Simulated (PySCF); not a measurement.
Gas-phase reaction: O₂ + 2 CH₃OCH₃ = 2 HCOOH + 2 CH₄

Computed with PySCF and rigid-rotor harmonic-oscillator thermochemistry at 1 bar. 'Table' is the NASA 1993 thermochemical table (part measured, part estimated). † marks an energy on the PBE0/def2-TZVP geometry and frequencies; other levels use their own. MP2 and CCSD(T) freeze the core. 6-31G* has spherical d functions here. Open shells (unrestricted): O₂ (multiplicity 3); the rest are closed-shell singlets. B3LYP is the form with VWN-RPA correlation. MP2 isn't extrapolated to the basis-set limit; its ΔH°(298 K) is -548.0 kJ in def2-SVP and -554.9 kJ in def2-TZVPP. CCSD(T) isn't extrapolated to the basis-set limit; its ΔH°(298 K) is -524.1 kJ in def2-SVP and -528.5 kJ in def2-TZVPP. The harmonic model lacks anharmonicity and excited electronic states, which grow with temperature; levels with a mode under 35 cm⁻¹ are left out. Internal rotation in CH₃OCH₃, HCOOH is treated as a harmonic vibration of one conformer, which makes the entropy rough.

```csv
level,"ΔH°(298 K), kJ",minus table,"ΔG°(1000 K), kJ"
table,-538.1,-,-670.0
B3LYP/6-31G*,-476.7,61.4,-612.3
CCSD(T)/def2-SVP†,-524.1,14.0,-658.5
HF/def2-TZVP†,-478.6,59.5,-613.0
MP2/def2-SVP†,-548.0,-9.9,-682.4
MP2/def2-TZVPP†,-554.9,-16.8,-689.2
PBE/def2-SVP,-501.9,36.2,-637.8
PBE/def2-TZVP†,-513.7,24.4,-648.1
PBE0/def2-TZVP,-501.0,37.1,-635.4
ωB97X-V/def2-TZVP†,-493.1,45.0,-627.5
```
